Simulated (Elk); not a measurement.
## Input and output of a self-consistent single point for LiAg₃ (P1, 4 atoms in the cell) (Elk)

Level of theory: Elk with PBEsol, all-electron FP-LAPW, Elk's shipped species files, default APW+lo basis.

Input:

```
tasks
  0

xctype
  22

rgkmax
  7.0

rmtscf
  0.95

stype
  0

swidth
  0.00999582

avec
   -3.8208750459    3.8208750459    7.6539671712
    3.8208750459   -3.8208750459    7.6539671712
    3.8208750459    3.8208750459   -7.6539671712

sppath
  'species/'

atoms
  2   : nspecies
  'Li.in'   : spfname
  1   : natoms; atposl, bfcmt below
  0.0060040000  0.0010080000  -0.0100270000    0.0 0.0 0.0
  'Ag.in'   : spfname
  3   : natoms; atposl, bfcmt below
  0.7497780000  0.2549080000  0.5102040000    0.0 0.0 0.0
  0.2428910000  0.7595540000  0.5072720000    0.0 0.0 0.0
  0.5013270000  0.4845290000  -0.0074490000    0.0 0.0 0.0

ngridk
  5 5 6
```

Output (repeated stretches shortened):

```
│ Elk code version 10.2.4 │

All units are atomic (Hartree, Bohr, etc.)

│ Ground-state run starting from atomic densities │

Lattice vectors :
  -3.820875046       3.820875046       7.653967171
   3.820875046      -3.820875046       7.653967171
   3.820875046       3.820875046      -7.653967171

Unit cell volume      :    446.9637035
Brillouin zone volume :   0.5549672412

Muffin-tin inner radius fraction :   0.1000000000E-01

Nuclei treated as point charges

Species :    1 (Li)
 parameters loaded from : Li.in
 name : lithium
 nuclear charge    :   -3.000000000
 electronic charge :    3.000000000
 atomic mass :    12652.66897
 muffin-tin radius :    1.710000000
 number of radial points in muffin-tin :    297
 atomic positions (lattice), magnetic fields (Cartesian) :
   1 :   0.00000000  0.00000000  0.00000000    0.00000000  0.00000000  0.00000000

Species :    2 (Ag)
 parameters loaded from : Ag.in
 name : silver
 nuclear charge    :   -47.00000000
 electronic charge :    47.00000000
 atomic mass :    196631.6997
 muffin-tin radius :    2.470000000
 number of radial points in muffin-tin :    597
 atomic positions (lattice), magnetic fields (Cartesian) :
   1 :   0.74377400  0.25390000  0.52023100    0.00000000  0.00000000  0.00000000
   2 :   0.23688700  0.75854600  0.51729900    0.00000000  0.00000000  0.00000000
   3 :   0.49532300  0.48352100  0.00257800    0.00000000  0.00000000  0.00000000

Total number of atoms per unit cell :    4

Spin treatment :
 spin-unpolarised

Number of Bravais lattice symmetries :   16
Number of crystal symmetries         :    1
Crystal has no inversion symmetry
Complex Hermitian eigensolver will be used

k-point grid :      5     5     6
k-point offset :    0.000000000       0.000000000       0.000000000
k-point set is reduced with full crystal symmetry group
Total number of k-points :      150

Muffin-tin radius times maximum |G+k| :    7.000000000
 using average radius
   [... lines left out ...]
Maximum (1/2)|G+k|²                   :    4.712988612
Maximum |G| for potential and density :    12.00000000
 potential will be trimmed for |G| > 2 gkmax
Constant for pseudocharge density :    7
Radial integration step length :    4

G-vector grid sizes :     36    36    36
Number of G-vectors :    13073

Maximum angular momentum used for
 APW functions                      :    8
 outer part of muffin-tin           :    6
 inner part of muffin-tin           :    1

Total nuclear charge    :   -144.0000000
Total core charge       :    84.00000000
Total valence charge    :    60.00000000
Total excess charge     :    0.000000000
Total electronic charge :    144.0000000

Effective Wigner radius, rₛ :   0.9049134677

Number of empty states         :   16
Total number of valence states :   46
Total number of core states    :   84

Total number of local-orbitals :   59

Exchange-correlation functional :     22     0     0
 PBEsol, Phys. Rev. Lett. 100, 136406 (2008)
 gradient requirement :    1
 generalised gradient approximation (GGA)

Smearing type :    0
 Gaussian
Smearing width :   0.9995820000E-02
Effective electronic temperature (K) :    3156.430308

Mixing type :    3
 Broyden mixing, J. Phys. A: Math. Gen. 17, L317 (1984)

Kohn-Sham potential initialised from atomic data
│ Self-consistent loop started │
│ Loop number : 1 │
 total energy                :     -15943.9969604
│ Loop number : 2 │
 total energy                :     -15942.3606187
RMS change in Kohn-Sham potential (target) :    16.60882546     (  0.1000000000E-05)
Absolute change in total energy (target)   :    1.636341736     (  0.1000000000E-03)
│ Loop number : 3 │
 total energy                :     -16022.9556383
RMS change in Kohn-Sham potential (target) :    10.99232895     (  0.1000000000E-05)
Absolute change in total energy (target)   :    80.18593422     (  0.1000000000E-03)
│ Loop number : 4 │
 total energy                :     -15987.1505296
RMS change in Kohn-Sham potential (target) :    6.922188739     (  0.1000000000E-05)
Absolute change in total energy (target)   :    15.75862516     (  0.1000000000E-03)
│ Loop number : 5 │
 total energy                :     -15985.8893298
RMS change in Kohn-Sham potential (target) :    1.854860962     (  0.1000000000E-05)
Absolute change in total energy (target)   :    5.200856069     (  0.1000000000E-03)
   [... lines left out ...]
Absolute change in total energy (target)   :   0.1128666312E-02 (  0.1000000000E-03)
│ Loop number : 18 │
 total energy                :     -15951.9892262
RMS change in Kohn-Sham potential (target) :   0.1258796288E-04 (  0.1000000000E-05)
Absolute change in total energy (target)   :   0.7149214071E-03 (  0.1000000000E-03)
│ Loop number : 19 │
 total energy                :     -15951.9890061
RMS change in Kohn-Sham potential (target) :   0.8821373534E-05 (  0.1000000000E-05)
Absolute change in total energy (target)   :   0.3988459030E-03 (  0.1000000000E-03)
│ Loop number : 20 │
 total energy                :     -15951.9891215
RMS change in Kohn-Sham potential (target) :   0.1173516507E-05 (  0.1000000000E-05)
Absolute change in total energy (target)   :   0.1569705091E-04 (  0.1000000000E-03)
│ Loop number : 21 │
 total energy                :     -15951.9891264
RMS change in Kohn-Sham potential (target) :   0.1754010201E-06 (  0.1000000000E-05)
Absolute change in total energy (target)   :   0.8855395208E-05 (  0.1000000000E-03)
Convergence targets achieved

│ Loop number : 22 │

Energies :
 Fermi                       :     0.204550367682
 sum of eigenvalues          :     -9555.38479624
 electron kinetic            :      16687.2660966
 core electron kinetic       :      16089.9182030
 Coulomb                     :     -32196.5415247
 Coulomb potential           :     -25660.9247452
 nuclear-nuclear             :     -1450.12356753
 electron-nuclear            :     -35831.9111692
 Hartree                     :      5085.49321200
 Madelung                    :     -19366.0791521
 xc potential                :     -581.726147700
 exchange                    :     -434.145835445
 correlation                 :     -8.56786633910
 total energy                :     -15951.9891298

Density of states at Fermi energy :    34.11332913
 (states/Hartree/unit cell)

Estimated indirect band gap :   0.1661694852E-02
 from k-point     85 to k-point     34
Estimated direct band gap   :   0.5849638038E-02
 at k-point    150

Charges :
 core                        :    84.00000000
 valence                     :    60.00000000
 interstitial                :    4.885643926
 muffin-tins (core leakage)
  species :    1 (Li)
   atom    1                 :    2.117094843     (   0.000000000    )
  species :    2 (Ag)
   atom    1                 :    45.66469465     (  0.4820272181E-08)
   atom    2                 :    45.66516960     (  0.4804292075E-08)
   atom    3                 :    45.66739698     (  0.4809550092E-08)
 total in muffin-tins        :    139.1143561
 total calculated charge     :    144.0042245
 total charge                :    144.0000000
 error                       :   0.4224479651E-02

│ Self-consistent loop stopped │
```

The run converged in 22 iterations. The count includes the last loop, which Elk runs after its targets are met.

The starting cell comes from a database of computed structures (which also holds hypothetical and non-ambient phases and stackings), without a prior relaxation at this level. Its atoms were displaced at random from the sites of space group no. 139. Values depend on the basis (sphere radii, cutoffs, local orbitals), which need not be converged. The log's line on a gap gives a spacing of levels on this mesh, which the program prints for metals too.

Cost on one core of a shared machine: roughly 2 min.
